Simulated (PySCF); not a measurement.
Gas-phase reaction: 2 HCOOH + C3H4 (allene) = 2 CO2 + C3H8

Energies from PySCF (xtb for GFN2), thermal terms from the rigid-rotor harmonic-oscillator model, ideal gas at 1 bar. Table values come from the NASA 1993 polynomials. † marks an energy on the PBE0/def2-TZVP geometry and frequencies; other levels use their own. MP2 and CCSD(T) freeze the core. All species are closed-shell singlets. MP2 isn't extrapolated to the basis-set limit. CCSD(T) isn't extrapolated to the basis-set limit.

```csv
level,"ΔH°(298 K), kJ"
table,-325.5
CCSD(T)/def2-SVP†,___
GFN2-xTB,___
HF/def2-TZVP†,-345.7
M06-2X/def2-TZVP†,-318.1
MP2/def2-SVP†,___
PBE/def2-TZVP†,___
PBE0/def2-QZVP†,-327.7
PBE0/def2-TZVP,-335.9
```

Q: What belongs in the gaps?

A: 
- CCSD(T)/def2-SVP†, ΔH°(298 K), kJ: -369.1
- GFN2-xTB, ΔH°(298 K), kJ: -441.6
- MP2/def2-SVP†, ΔH°(298 K), kJ: -406.0
- PBE/def2-TZVP†, ΔH°(298 K), kJ: -329.0
